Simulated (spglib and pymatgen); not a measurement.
Space group P4/mbm (No. 127); a = b = 7.1871 Å, c = 4.2115 Å, α = β = γ = 90.00°

```tsv
atom	site	symmetry	x	y	z
Y	4h	m.2m	0.1786	0.3214	0.5000
Mg	2a	4/m..	0.0000	0.0000	0.0000
Si	4g	m.2m	0.3827	0.1173	0.0000
```

All Y atoms are moved by 0.15 Å along [111], the rest is kept.

Problem. What space group results, and how do the sites split?

Solution. Monoclinic, point group m (order 2, from 16), Pearson symbol mS20. (No energy is implied.) Sites in one of the equivalent settings:

Space group Cm (No. 8); a = b = 10.164 Å, c = 4.211 Å, α = β = γ = 90.00°

```csv
atom,site,symmetry,x,y,z
Y,2a,m,0.1922,0.0000,0.5136
Y,2a,m,0.3350,0.5000,0.5136
Y,4b,1,0.5136,0.1786,0.5136
Mg,4b,1,0.2500,0.2500,0.0000
Si,2a,m,0.6173,0.0000,0.0000
Si,2a,m,0.3827,0.0000,0.0000
Si,4b,1,0.0000,0.1173,0.0000
```

Coordinates from mp-1205496 of the Materials Project (computed, not measured). (spglib and pymatgen; tolerance 0.01 Å.)
